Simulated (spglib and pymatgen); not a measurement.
Space group P6₃/mmc (No. 194); a = b = 5.407 Å, c = 8.914 Å, α = β = 90.00°, γ = 120.00°

```tsv
atom	site	symmetry	x	y	z
Ca	4f	3m.	0.3333	0.6667	0.0651
Pt	2a	-3m.	0.0000	0.0000	0.0000
Pt	6h	mm2	0.3378	0.1689	0.2500
```

### Question
Describe the stacking of atomic layers parallel to (001) and the surface mesh of an ideal cut.

### Answer
Surface mesh 5.407 Å × 5.407 Å, angle 120.0°, area 25.31 Å². The stacking repeats (up to a lateral shift) every 8.914 Å. Layers (atoms within 0.1 Å grouped), per mesh:

```tsv
layer	height (Å)	atoms	gap to next (Å)
1	0.00	Ca	0.58
2	0.58	Pt	0.58
3	1.16	Ca	1.65
4	2.81	Pt3	1.65
5	4.46	Ca	0.58
6	5.04	Pt	0.58
7	5.62	Ca	1.65
8	7.27	Pt3	1.65
```

The structure is the DFT-relaxed one (GGA, GGA+U or r2SCAN) of Materials Project entry mp-1103211. Analysis: spglib and pymatgen, 0.01 Å.
